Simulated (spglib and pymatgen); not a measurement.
## NdMgPt structure problem

Input:

```
NdMgPt
1.0
    7.53398     0.00000     0.00000
   -3.76699     6.52462     0.00000
    0.00000     0.00000     4.12957
Nd Mg Pt
3 3 3
Direct
  0.41273   0.41273   0.00000
  0.00000   0.58727   0.00000
  0.58727   0.00000   0.00000
  0.00000   0.23851   0.50000
  0.23851   0.00000   0.50000
  0.76149   0.76149   0.50000
  0.66667   0.33333   0.50000
  0.33333   0.66667   0.50000
  0.00000   0.00000   0.00000
```

### Question
Find the space group, the conventional cell and the occupied Wyckoff positions.

### Answer
Hexagonal, point group -6m2, Pearson symbol hP9; the primitive cell holds 9 atoms. Sites, in one of the equivalent choices of origin:

Space group P-62m (No. 189); a = 7.534 Å, b = 7.534 Å, c = 4.130 Å, α = 90.00°, β = 90.00°, γ = 120.00°

| atom | site | symmetry | x | y | z |
|---|---|---|---|---|---|
| Nd | 3f | m2m | 0.0000 | 0.5873 | 0.0000 |
| Mg | 3g | m2m | 0.7615 | 0.7615 | 0.5000 |
| Pt | 2d | -6.. | 0.3333 | 0.6667 | 0.5000 |
| Pt | 1a | -62m | 0.0000 | 0.0000 | 0.0000 |

Coordinates from mp-11091 of the Materials Project (computed, not measured). By spglib and pymatgen, symprec 0.01 Å.
